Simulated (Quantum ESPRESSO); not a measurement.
**Input and output of a self-consistent single point for BAs (P1, 2 atoms in the cell) (Quantum ESPRESSO)**

Computed with PBE, GBRV 1.5 ultrasoft (PBE) pseudopotentials (plane waves; Quantum ESPRESSO).

The input file:

```fortran
&control
 calculation = 'scf'
 prefix = 'run'
 outdir = './tmp'
 pseudo_dir = './'
 tprnfor = .true.
 tstress = .true.
/
&system
 ibrav = 0
 nat = 2
 ntyp = 2
 ecutwfc = 40
 ecutrho = 200
 occupations = 'fixed'
 nbnd = 6
/
&electrons
 conv_thr = 1.0d-10
/
ATOMIC_SPECIES
B     10.8100  b_pbe_v1.4.uspp.F.UPF
As    74.9216  as_pbe_v1.uspp.F.UPF
ATOMIC_POSITIONS alat
B     0.350848000    0.355632285    0.357425507
As    0.002705390   -0.002078894   -0.003872117
K_POINTS automatic
9 9 9  0 0 0
CELL_PARAMETERS angstrom
   0.000000000     2.409625000     2.409625000
   2.409625000     0.000000000     2.409625000
   2.409625000     2.409625000     0.000000000
```

Output (repeated stretches shortened):

```
     G-vector sticks info
     --------------------
     sticks:   dense  smooth     PW     G-vecs:    dense   smooth      PW
     Sum         583     451    151                 9185     6423    1243

     bravais-lattice index     =            0
     lattice parameter (alat)  =       6.4397  a.u.
     unit-cell volume          =     188.8317 (a.u.)^3
     number of atoms/cell      =            2
     number of atomic types    =            2
     number of electrons       =         8.00
     number of Kohn-Sham states=            6
     kinetic-energy cutoff     =      40.0000  Ry
     charge density cutoff     =     200.0000  Ry
     scf convergence threshold =      1.0E-10
     mixing beta               =       0.7000
     number of iterations used =            8  plain     mixing
     Exchange-correlation= SLA  PW   PBE  PBE
                           (   1   4   3   4   0   0   0)

     crystal axes: (cart. coord. in units of alat)
               a(1) = (   0.000000   0.707107   0.707107 )
               a(2) = (   0.707107   0.000000   0.707107 )
               a(3) = (   0.707107   0.707107   0.000000 )

     reciprocal axes: (cart. coord. in units 2 pi/alat)
               b(1) = ( -0.707107  0.707107  0.707107 )
               b(2) = (  0.707107 -0.707107  0.707107 )
               b(3) = (  0.707107  0.707107 -0.707107 )

     ./b_pbe_v1.4.uspp.F.UPF
     Pseudo is Ultrasoft + core correction, Zval =  3.0
     Using radial grid of  781 points,  4 beta functions with:
     Q(r) pseudized with  8 coefficients,  rinner =    1.100   1.100   1.100

     ./as_pbe_v1.uspp.F.UPF
     Pseudo is Ultrasoft + core correction, Zval =  5.0
     Using radial grid of  875 points,  6 beta functions with:
     Q(r) pseudized with  8 coefficients,  rinner =    1.300   1.300   1.300
                                                       1.300   1.300

     atomic species   valence    mass     pseudopotential
     B                 3.00    10.81000     B ( 1.00)
     As                5.00    74.92160     As( 1.00)

     No symmetry found

   Cartesian axes

     site n.     atom                  positions (alat units)
         1        B      tau(   1) = (   0.3508480   0.3556323   0.3574255  )
         2        As     tau(   2) = (   0.0027054  -0.0020789  -0.0038721  )

     number of k points=   365

     Number of k-points >= 100: set verbosity='high' to print them.

     Dense  grid:     9185 G-vectors     FFT dimensions: (  30,  30,  30)

     Smooth grid:     6423 G-vectors     FFT dimensions: (  25,  25,  25)

     Initial potential from superposition of free atoms

     starting charge       7.9995, renormalised to       8.0000

     Self-consistent Calculation

     iteration #  1     ecut=    40.00 Ry     beta= 0.70
     Davidson diagonalization with overlap
     ethr =  1.00E-02,  avg # of iterations =  2.7

     total energy              =     -46.62908056 Ry
     estimated scf accuracy    <       0.13444309 Ry

     iteration #  2     ecut=    40.00 Ry     beta= 0.70
     Davidson diagonalization with overlap
     ethr =  1.68E-03,  avg # of iterations =  2.0

     total energy              =     -46.66067312 Ry
     estimated scf accuracy    <       0.03223259 Ry

     iteration #  3     ecut=    40.00 Ry     beta= 0.70
     Davidson diagonalization with overlap
     ethr =  4.03E-04,  avg # of iterations =  1.3

     total energy              =     -46.66581904 Ry
     estimated scf accuracy    <       0.00059506 Ry

   [... 5 blocks of this kind left out ...]

     iteration #  9     ecut=    40.00 Ry     beta= 0.70
     Davidson diagonalization with overlap
     ethr =  2.98E-11,  avg # of iterations =  1.7

     total energy              =     -46.66636890 Ry
     estimated scf accuracy    <          3.1E-10 Ry

     iteration # 10     ecut=    40.00 Ry     beta= 0.70
     Davidson diagonalization with overlap
     ethr =  3.82E-12,  avg # of iterations =  3.6

     End of self-consistent calculation

     Number of k-points >= 100: set verbosity='high' to print the bands.

     highest occupied, lowest unoccupied level (ev):     8.4841    9.5412

!    total energy              =     -46.66636890 Ry
     estimated scf accuracy    <          8.7E-13 Ry

     The total energy is the sum of the following terms:
     one-electron contribution =       6.38882558 Ry
     hartree contribution      =       1.27512119 Ry
     xc contribution           =     -34.57318455 Ry
     ewald contribution        =     -19.75713113 Ry

     convergence has been achieved in  10 iterations

     Forces acting on atoms (cartesian axes, Ry/au):

     atom    1 type  1   force =     0.01216448   -0.00969262   -0.01692631
     atom    2 type  2   force =    -0.01216448    0.00969262    0.01692631

     Total force =     0.032509     Total SCF correction =     0.000000

          total   stress  (Ry/bohr**3)                   (kbar)     P=        1.13
   0.00000807  -0.00007033  -0.00004121            1.19      -10.35       -6.06
  -0.00007033   0.00000882   0.00005106          -10.35        1.30        7.51
  -0.00004121   0.00005106   0.00000616           -6.06        7.51        0.91

   JOB DONE.
```

The run converged in 10 iterations.

The starting cell comes from a database of computed structures (which also holds hypothetical and non-ambient phases and stackings), without a prior relaxation at this level. Its atoms were displaced at random from the sites of space group no. 216.
